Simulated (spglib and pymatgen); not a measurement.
```
CELL_PARAMETERS angstrom
     -4.57598     4.57598     8.73053
      4.57598    -4.57598     8.73053
      4.57598     4.57598    -8.73053
ATOMIC_POSITIONS crystal
  Ba 0.03551 0.53551 0.85498
  Ba 0.96449 0.46449 0.14502
  Ba 0.53551 0.68053 0.50000
  Ba 0.46449 0.31947 0.50000
  Ba 0.68053 0.18053 0.14502
  Ba 0.31947 0.81947 0.85498
  Ba 0.18053 0.03551 0.50000
  Ba 0.81947 0.96449 0.50000
  Ba 0.00000 0.00000 0.00000
  Ba 0.50000 0.50000 0.00000
  Pb 0.88101 0.61899 0.50000
  Pb 0.11899 0.38101 0.50000
  Pb 0.61899 0.11899 0.73798
  Pb 0.38101 0.88101 0.26202
  Pb 0.75000 0.75000 0.00000
  Pb 0.25000 0.25000 0.00000
```

Question: Find the space group, the conventional cell and the occupied Wyckoff positions.

Answer: Tetragonal, point group 4/mmm, Pearson symbol tI32; the primitive cell holds 16 atoms. Sites, in one of the equivalent choices of origin:

Space group I4/mcm (No. 140); a = 9.1520 Å, b = 9.1520 Å, c = 17.4611 Å, α = 90.00°, β = 90.00°, γ = 90.00°

```csv
atom,site,symmetry,x,y,z
Ba,16l,..m,0.1775,0.3225,0.1420
Ba,4c,4/m..,0.0000,0.0000,0.0000
Pb,8h,m.2m,0.3810,0.1190,0.0000
Pb,4a,422,0.0000,0.0000,0.2500
```

Structure: Materials Project mp-622106, relaxed with DFT. Analysis: spglib and pymatgen, 0.01 Å.
